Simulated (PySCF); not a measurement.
Gas-phase reaction: 3 CH2NH + 3 H2 → (CH3)3N + 2 NH3

Computed with PySCF (xtb for GFN2) and rigid-rotor harmonic-oscillator thermochemistry at 1 bar. † marks an energy on the PBE0/def2-TZVP geometry and frequencies; other levels use their own. MP2 and CCSD(T) freeze the core. 6-31G* has spherical d functions here. All species are closed-shell singlets. B3LYP is the form with VWN-RPA correlation. CH2NH: computed as isolated molecules; such fragments, hydroxides, amides, oligomers or adducts are transient or little studied in the gas. MP2 isn't extrapolated to the basis-set limit; its ΔH°(298 K) is -388.3 kJ in def2-SVP and -400.6 kJ in def2-TZVPP. CCSD(T) isn't extrapolated to the basis-set limit. The harmonic model lacks anharmonicity and excited electronic states, which grow with temperature; levels with a mode under 35 cm⁻¹ are left out. Internal rotation in (CH3)3N is treated as a harmonic vibration of one conformer, which makes the entropy rough.

```json
[
 {"level": "B3LYP/def2-TZVP†", "ΔE electronic, kJ": "-423", "ΔH°(298 K), kJ": "-341", "ΔS°(298 K), J/K": "-400", "ΔG°(1400 K), kJ": "242"},
 {"level": "CCSD(T)/def2-SVP†", "ΔE electronic, kJ": "-443", "ΔH°(298 K), kJ": "-360", "ΔS°(298 K), J/K": "-400", "ΔG°(1400 K), kJ": "222"},
 {"level": "GFN2-xTB", "ΔE electronic, kJ": "-584", "ΔH°(298 K), kJ": "-488", "ΔS°(298 K), J/K": "-400", "ΔG°(1400 K), kJ": "98"},
 {"level": "HF/6-31G*", "ΔE electronic, kJ": "-451", "ΔH°(298 K), kJ": "-362", "ΔS°(298 K), J/K": "-401", "ΔG°(1400 K), kJ": "228"},
 {"level": "M06-2X/def2-TZVP†", "ΔE electronic, kJ": "-469", "ΔH°(298 K), kJ": "-386", "ΔS°(298 K), J/K": "-400", "ΔG°(1400 K), kJ": "196"},
 {"level": "MP2/def2-SVP†", "ΔE electronic, kJ": "-471", "ΔH°(298 K), kJ": "-388", "ΔS°(298 K), J/K": "-400", "ΔG°(1400 K), kJ": "194"},
 {"level": "MP2/def2-TZVPP†", "ΔE electronic, kJ": "-483", "ΔH°(298 K), kJ": "-401", "ΔS°(298 K), J/K": "-400", "ΔG°(1400 K), kJ": "182"},
 {"level": "PBE/def2-TZVP†", "ΔE electronic, kJ": "-454", "ΔH°(298 K), kJ": "-371", "ΔS°(298 K), J/K": "-400", "ΔG°(1400 K), kJ": "211"},
 {"level": "PBE0/def2-QZVP†", "ΔE electronic, kJ": "-510", "ΔH°(298 K), kJ": "-428", "ΔS°(298 K), J/K": "-400", "ΔG°(1400 K), kJ": "155"},
 {"level": "r2SCAN/def2-TZVP†", "ΔE electronic, kJ": "-474", "ΔH°(298 K), kJ": "-391", "ΔS°(298 K), J/K": "-400", "ΔG°(1400 K), kJ": "191"},
 {"level": "ωB97X-V/def2-TZVP†", "ΔE electronic, kJ": "-485", "ΔH°(298 K), kJ": "-402", "ΔS°(298 K), J/K": "-400", "ΔG°(1400 K), kJ": "180"}
]
```
ΔH° is lowest at GFN2-xTB and highest at B3LYP/def2-TZVP†. No reference value is set beside these.
